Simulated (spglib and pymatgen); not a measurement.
Space group Fm-3m (No. 225); a = b = c = 10.0136 Å, α = β = γ = 90.00°

```csv
atom,site,symmetry,x,y,z
Rb,8c,-43m,0.2500,0.2500,0.2500
Tc,4a,m-3m,0.0000,0.0000,0.0000
Cl,24e,4m.m,0.0000,0.0000,0.2361
```

**Question.** Treat the ions as point charges Rb +1, Tc +4, Cl -1: what are the Madelung potentials and the lattice sum per formula unit?

**Answer.** Ewald energy -97.35 eV per Rb2TcCl6 (-9393 kJ/mol). Potentials: Rb (8c) -7.73 V, Tc (4a) -29.45 V, Cl (24e) 10.24 V (zero of potential: the cell average). This is the point-charge term alone, without repulsion, polarisation or covalency.

Coordinates from mp-1209302 of the Materials Project (computed, not measured). Worked out with spglib and pymatgen to 0.01 Å.
